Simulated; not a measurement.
Spin states of [C2H6ClGe]+, started from a rough xTB geometry. Each multiplicity (1, 3) was relaxed separately from this start (or a copy with other small noise):

```xyz
10

C     -1.7389    -0.5242     0.0381
Ge    -0.0909     0.5545    -0.0596
C      1.8233    -0.0644     0.0193
Cl    -0.3179     2.5777    -0.2281
H     -2.1009    -0.4988     1.0624
H     -1.5312    -1.5524    -0.2361
H     -2.5072    -0.0731    -0.6410
H      2.3473     0.4529    -0.7843
H      2.2324     0.2664     0.9348
H      1.8840    -1.1386    -0.1055
```

Charge 1. Energies are electronic, without zero-point terms. Only these multiplicities were tried. The multiplicity alone is fixed; the spatial state is the one that the search reached.

Question: Which multiplicity is lowest with PBE0/def2-TZVP (unrestricted), and by how much?

Answer: Singlet < triplet. The singlet lies lowest; the triplet follows 63.7 kcal/mol above it.

```tsv
state	ΔE (kcal/mol)	<S²>	point group	bonding	Hessian
singlet	0.0	0.00	C2	same bonds	very flat minimum (lowest mode 14 cm⁻¹; its symmetry is not resolved)
triplet	63.7	2.01	C1	same bonds	minimum
```

- singlet: Bonds (Å): C1–Ge2 1.909, C1–H5 1.095, C1–H6 1.090, C1–H7 1.093, Ge2–C3 1.909, Ge2–Cl4 2.076, C3–H8 1.094, C3–H9 1.093 (the first ones only); angles (°): Ge2–C1–H5 107.9, Ge2–C1–H6 110.5, Ge2–C1–H7 108.5, H5–C1–H6 110.4, H5–C1–H7 108.2, H6–C1–H7 111.1, C1–Ge2–C3 130.4, C1–Ge2–Cl4 114.8 (the first ones only).
- triplet: Distances (Å): C1–Ge2 2.187, C1–H5 1.087, C1–H6 1.086, C1–H7 1.091, Ge2–C3 2.075, Ge2–Cl4 2.108, C3–H8 1.093, C3–H9 1.088 (the first ones only); angles (°): Ge2–C1–H5 104.1, Ge2–C1–H6 103.8, Ge2–C1–H7 95.6, H5–C1–H6 116.7, H5–C1–H7 116.0, H6–C1–H7 116.3, C1–Ge2–C3 93.1, C1–Ge2–Cl4 103.0 (the first ones only).
